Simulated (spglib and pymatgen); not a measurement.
Space group Pnma (No. 62); a = 8.1270 Å, b = 9.3458 Å, c = 11.8483 Å, α = β = γ = 90.00°

| atom | site | symmetry | x | y | z |
|---|---|---|---|---|---|
| Tm | 4c | .m. | 0.0239 | 0.2500 | 0.5112 |
| Tm | 4c | .m. | 0.3559 | 0.2500 | 0.2841 |
| Tm | 4c | .m. | 0.1861 | 0.2500 | 0.7832 |
| Tm | 8d | 1 | 0.1933 | 0.0659 | 0.0596 |
| Bi | 4c | .m. | 0.0943 | 0.7500 | 0.0421 |
| Bi | 8d | 1 | 0.0660 | 0.0040 | 0.3259 |

Q: Which reflections appear in the electron diffraction pattern down [210]?

A: one of each Friedel pair, out to 0.52 1/Å (kinematic intensities, thin crystal, no double diffraction; above 0.5 % of the strongest):

```tsv
hkl	g (1/Å)	d (Å)	I (%)
002	0.169	5.924	2.3
1 -2 1	0.261	3.833	6.5
1 -2 -1	0.261	3.833	6.5
1 -2 2	0.299	3.344	2.3
1 -2 -2	0.299	3.344	2.3
004	0.338	2.962	51
1 -2 3	0.354	2.828	100
1 -2 -3	0.354	2.828	100
1 -2 4	0.418	2.391	0.6
1 -2 -4	0.418	2.391	0.6
1 -2 5	0.489	2.045	20
1 -2 -5	0.489	2.045	20
2 -4 0	0.494	2.026	28
006	0.506	1.975	9.9
2 -4 2	0.522	1.917	9.9
2 -4 -2	0.522	1.917	9.9
```

Structure: Materials Project mp-1208046, relaxed with DFT. (spglib and pymatgen; tolerance 0.01 Å.)
